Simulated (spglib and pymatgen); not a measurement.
**MnSeO3: one structure**

Here is the system:

```
CELL_PARAMETERS angstrom
      5.24718     0.00000     0.00000
      0.00000     8.27752     0.00000
     -2.08815     0.00000    13.60230
ATOMIC_POSITIONS crystal
  Mn 0.91930 0.57620 0.60180
  Mn 0.08070 0.42380 0.39820
  Mn 0.08070 0.07620 0.89820
  Mn 0.91930 0.92380 0.10180
  Mn 0.52840 0.76600 0.74980
  Mn 0.47160 0.23400 0.25020
  Mn 0.47160 0.26600 0.75020
  Mn 0.52840 0.73400 0.24980
  Se 0.36500 0.78630 0.49650
  Se 0.63500 0.21370 0.50350
  Se 0.63500 0.28630 0.00350
  Se 0.36500 0.71370 0.99650
  Se 0.98680 0.46460 0.81460
  Se 0.01320 0.53540 0.18540
  Se 0.01320 0.96460 0.68540
  Se 0.98680 0.03540 0.31460
  O  0.17140 0.43550 0.72360
  O  0.82860 0.56450 0.27640
  O  0.82860 0.93550 0.77640
  O  0.17140 0.06450 0.22360
  O  0.72940 0.54580 0.73880
  O  0.27060 0.45420 0.26120
  O  0.27060 0.04580 0.76120
  O  0.72940 0.95420 0.23880
  O  0.85510 0.27590 0.82350
  O  0.14490 0.72410 0.17650
  O  0.14490 0.77590 0.67650
  O  0.85510 0.22410 0.32350
  O  0.61990 0.75580 0.58960
  O  0.38010 0.24420 0.41040
  O  0.38010 0.25580 0.91040
  O  0.61990 0.74420 0.08960
  O  0.19260 0.60790 0.49840
  O  0.80740 0.39210 0.50160
  O  0.80740 0.10790 0.00160
  O  0.19260 0.89210 0.99840
  O  0.50750 0.76760 0.39590
  O  0.49250 0.23240 0.60410
  O  0.49250 0.26760 0.10410
  O  0.50750 0.73240 0.89590
```

**Question.** Reduce this cell to its standard setting and name the space group.

**Answer.** Monoclinic, point group 2/m, Pearson symbol mP40; the primitive cell holds 40 atoms. Sites, in one of the equivalent choices of origin:

Space group P2₁/c (No. 14); a = 5.2472 Å, b = 8.2775 Å, c = 13.7617 Å, α = 90.00°, β = 98.73°, γ = 90.00°

```
atom  site  symmetry       x       y       z
----  ----  --------  ------  ------  ------
Mn      4e         1  0.0807  0.4238  0.3982
Mn      4e         1  0.4716  0.2340  0.2502
Se      4e         1  0.6350  0.2863  0.0035
Se      4e         1  0.0132  0.5354  0.1854
O       4e         1  0.1714  0.0645  0.2236
O       4e         1  0.2706  0.4542  0.2612
O       4e         1  0.1449  0.7241  0.1765
O       4e         1  0.3801  0.2442  0.4104
O       4e         1  0.8074  0.1079  0.0016
O       4e         1  0.4925  0.2676  0.1041
```

Coordinates from mp-1199914 of the Materials Project (computed, not measured). (spglib and pymatgen; tolerance 0.01 Å.)
